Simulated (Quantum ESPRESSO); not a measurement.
**Electric field gradients in Rb2NaScI6**

```
CELL_PARAMETERS angstrom
      0.00000     5.97350     5.97350
      5.97350     0.00000     5.97350
      5.97350     5.97350     0.00000
ATOMIC_POSITIONS crystal
  Rb 0.75000 0.75000 0.75000
  Rb 0.25000 0.25000 0.25000
  Na 0.50000 0.50000 0.50000
  Sc 0.00000 0.00000 0.00000
  I  0.75889 0.24111 0.24111
  I  0.24111 0.75889 0.75889
  I  0.24111 0.75889 0.24111
  I  0.75889 0.24111 0.75889
  I  0.24111 0.24111 0.75889
  I  0.75889 0.75889 0.24111
```
The geometry is a computed Materials Project entry, not a measured one. It is Rb2NaScI6 in Fm-3m; whether this form has been observed was not checked. Stability against distortions was not tested. The run has no spin polarisation.

Computed: field gradients by a PBE PAW density (pw.x of a modified build of Quantum ESPRESSO, JTH datasets) with the all-electron reconstruction of Petrilli and co-workers, 30 Ha, k-mesh 4×4×4 through Γ.

```tsv
site	site symmetry	Vzz (10²¹ V/m²)	η_Q	∣C_Q∣ (MHz)
Rb (atoms 1, 2)	-43m	0	–	0 (⁸⁵Rb)
Na (atom 3)	m-3m	0	–	0 (²³Na)
Sc (atom 4)	m-3m	0	–	0 (⁴⁵Sc)
I (atoms 5, 6, 7, 8, 9, 10)	4mm	21.10	0.00	355 (¹²⁷I)
```

Quadrupole moments taken as inputs (sizes, barn, from the tables of PySCF and pymatgen): ⁸⁵Rb 0.276, ²³Na 0.104, ⁴⁵Sc 0.22, ¹²⁷I 0.696.

Principal values are ordered |Vxx| ≤ |Vyy| ≤ |Vzz|, η = (Vxx − Vyy)/Vzz, and C_Q = eQVzz/h is given by its size. Cores are frozen. I had no test against all-electron runs. Spin–orbit coupling is left out, a limit on I. Static lattice: thermal averaging is not included.
